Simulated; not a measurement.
Input:
A basis named .json is the Basis Set Exchange file of that set.

Input for the program:
```yaml
crystal:
  periodic: [false, false, false]
  atoms:
    - {symbol: Si, position_ang: [-0.00000000, -0.00000000, -0.60350061]}
    - {symbol: F, position_ang: [0.00000000, 0.00000000, 0.93877873]}
basis:
  gaussian:
    orbitals: aug-cc-pV_D+d_Z.json
total_charge: 1
magnetization: {spin_polarized: false}
correlation: {method: ccsd_t, electrons: outside_noble_gas}
output: {forces: true}
```

### Question
What final total energy does it print?

### Answer
-388.40665 Eh (CCSD(T)/aug-cc-pV(D+d)Z). The basis has 55 functions.
